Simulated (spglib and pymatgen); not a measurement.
```yaml
crystal:
  lattice:
    - [-2.18628, 2.18628, 5.12276]
    - [2.18628, -2.18628, 5.12276]
    - [2.18628, 2.18628, -5.12276]
  atoms:
    - { symbol: Li, position: [0.00000, 0.00000, 0.00000] }
    - { symbol: Li, position: [0.75000, 0.25000, 0.50000] }
    - { symbol: Er, position: [0.50000, 0.50000, 0.00000] }
    - { symbol: Er, position: [0.25000, 0.75000, 0.50000] }
    - { symbol: O, position: [0.72190, 0.72190, 0.00000] }
    - { symbol: O, position: [0.47190, 0.97190, 0.50000] }
    - { symbol: O, position: [0.02810, 0.52810, 0.50000] }
    - { symbol: O, position: [0.27810, 0.27810, 0.00000] }
```

**Question.** Compute the reciprocal basis b1, b2, b3 (a_i·b_j = 2π δ_ij).

**Answer.** rows in 1/Å:
```
0.0000  1.4370  0.6133
1.4370  0.0000  0.6133
1.4370  1.4370  0.0000
```

Zone volume 2.533 Å⁻³.

**Question.** Reduce the Γ-centred 14×14×14 Monkhorst–Pack mesh by symmetry and time reversal: how many points are left?

**Answer.** 244 of 2744.

**Question.** Give a standard band path and its points in this reciprocal basis.

**Answer.** Several could match; the one computed here: the path of Hinuma et al. (seekpath, lattice type tI2): Γ–X, X–P, P–N, N–Γ, Γ–M, M–S, S_0–Γ, X–R, G–M.

| point | k1 | k2 | k3 |
|---|---|---|---|
| Γ | 0.0000 | 0.0000 | 0.0000 |
| X | 0.0000 | 0.0000 | 0.5000 |
| P | 0.2500 | 0.2500 | 0.2500 |
| N | 0.0000 | 0.5000 | 0.0000 |
| M | 0.5000 | 0.5000 | -0.5000 |
| S | 0.2955 | 0.7045 | -0.2955 |
| S_0 | -0.2955 | 0.2955 | 0.2955 |
| R | -0.0911 | 0.0911 | 0.5000 |
| G | 0.5000 | 0.5000 | -0.0911 |

The structure is the DFT-relaxed one (GGA, GGA+U or r2SCAN) of Materials Project entry mp-10971. Worked out with spglib and pymatgen to 0.01 Å.
